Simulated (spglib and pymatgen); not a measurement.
This cell was written in a non-standard basis with a shifted origin.

```yaml
crystal:
  lattice:
    - [0.00000, 14.40327, 0.00000]
    - [5.25064, -14.40327, -9.84027]
    - [-14.18861, 0.00000, 9.84027]
  atoms:
    - { symbol: As, position: [0.30759, 0.02510, 0.11279] }
    - { symbol: As, position: [0.98719, 0.20470, 0.35299] }
    - { symbol: As, position: [0.31359, 0.81950, 0.46379] }
    - { symbol: As, position: [0.67639, 0.52510, 0.11279] }
    - { symbol: As, position: [0.91669, 0.39650, 0.52089] }
    - { symbol: As, position: [0.40439, 0.41030, 0.00199] }
    - { symbol: As, position: [0.25919, 0.31950, 0.46379] }
    - { symbol: As, position: [0.81009, 0.89650, 0.52089] }
    - { symbol: As, position: [0.17209, 0.99080, 0.63059] }
    - { symbol: As, position: [0.35599, 0.70470, 0.35299] }
    - { symbol: As, position: [0.34999, 0.91030, 0.00199] }
    - { symbol: As, position: [0.74329, 0.49080, 0.63059] }
    - { symbol: As, position: [0.92029, 0.23900, 0.83519] }
    - { symbol: As, position: [0.85349, 0.83330, 0.94489] }
    - { symbol: As, position: [0.74689, 0.33330, 0.94489] }
    - { symbol: As, position: [0.49149, 0.73900, 0.83519] }
    - { symbol: Ga, position: [0.51919, 0.60940, 0.73539] }
    - { symbol: Ga, position: [0.63339, 0.10940, 0.73539] }
    - { symbol: Ga, position: [0.14439, 0.12040, 0.73039] }
    - { symbol: Ga, position: [0.03019, 0.62040, 0.73039] }
    - { symbol: Ga, position: [0.70759, 0.95770, 0.57969] }
    - { symbol: Ga, position: [0.95599, 0.77210, 0.88609] }
    - { symbol: Ga, position: [0.14159, 0.45770, 0.57969] }
    - { symbol: Ga, position: [0.52199, 0.27210, 0.88609] }
    - { symbol: K, position: [0.37069, 0.78300, 0.20899] }
    - { symbol: K, position: [0.12909, 0.28300, 0.20899] }
    - { symbol: K, position: [0.67699, 0.33800, 0.73869] }
    - { symbol: K, position: [0.67509, 0.09330, 0.93689] }
    - { symbol: K, position: [0.29289, 0.94680, 0.25679] }
    - { symbol: K, position: [0.95929, 0.36130, 0.31939] }
    - { symbol: K, position: [0.69709, 0.86130, 0.31939] }
    - { symbol: K, position: [0.53449, 0.44680, 0.25679] }
    - { symbol: K, position: [0.98659, 0.39180, 0.72709] }
    - { symbol: K, position: [0.98849, 0.63650, 0.52889] }
    - { symbol: K, position: [0.44529, 0.59330, 0.93689] }
    - { symbol: K, position: [0.96649, 0.86850, 0.14639] }
    - { symbol: K, position: [0.70429, 0.36850, 0.14639] }
    - { symbol: K, position: [0.73079, 0.89180, 0.72709] }
    - { symbol: K, position: [0.21829, 0.13650, 0.52889] }
    - { symbol: K, position: [0.93279, 0.83800, 0.73869] }
```

Task: Reduce this cell to its standard setting and name the space group.

Result: Monoclinic, point group 2/m, Pearson symbol mP40; the primitive cell holds 40 atoms. Sites, in one of the equivalent choices of origin:

Space group P2₁/c (No. 14); a = 8.9380 Å, b = 14.4033 Å, c = 11.1535 Å, α = 90.00°, β = 118.08°, γ = 90.00°

| atom | site | symmetry | x | y | z |
|---|---|---|---|---|---|
| K | 4e | 1 | 0.0058 | 0.6279 | 0.4673 |
| K | 4e | 1 | 0.5865 | 0.1311 | 0.4099 |
| K | 4e | 1 | 0.2040 | 0.3851 | 0.0244 |
| K | 4e | 1 | 0.4761 | 0.3792 | 0.4420 |
| Ga | 4e | 1 | 0.1532 | 0.7170 | 0.2540 |
| Ga | 4e | 1 | 0.0025 | 0.4429 | 0.2420 |
| As | 4e | 1 | 0.1023 | 0.2856 | 0.2718 |
| As | 4e | 1 | 0.6201 | 0.3156 | 0.2197 |
| As | 4e | 1 | 0.2120 | 0.5533 | 0.2564 |
| As | 4e | 1 | 0.7309 | 0.4728 | 0.2237 |

Coordinates from mp-15415 of the Materials Project (computed, not measured). Worked out with spglib and pymatgen to 0.01 Å.
